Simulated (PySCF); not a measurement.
Input for PySCF: R-HF/3-21G on CH4AsN (a complex), monomers drawn apart or pushed together.

```python
from pyscf import gto, scf, dft, mp
from pyscf.data.elements import chemcore

mol = gto.M(
    atom='''
    C     0.67961374    0.21391318   -0.39599654
    N     1.23491063    0.01474633    0.58633894
    H     0.16018253    0.39957832   -1.30911524
    As   -0.24435326   -0.10798537    4.19952077
    H     0.97854388    0.79435622    4.28763893
    H     0.61117921   -1.35990228    4.06462700
    H    -0.32402927   -0.25172684    5.71922139
    ''',
    basis='3-21g',
    charge=0, spin=0, verbose=3, max_memory=1800)
mf = scf.RHF(mol)
mf.conv_tol = 1e-8
mf.max_cycle = 100
mf.kernel()
if not mf.converged:
    mf = mf.newton().run(mf.mo_coeff, mf.mo_occ)
```

Program output:

```
converged SCF energy = -2317.48396673321
```

The run converged.

Cost: very roughly 0.4 core-seconds.
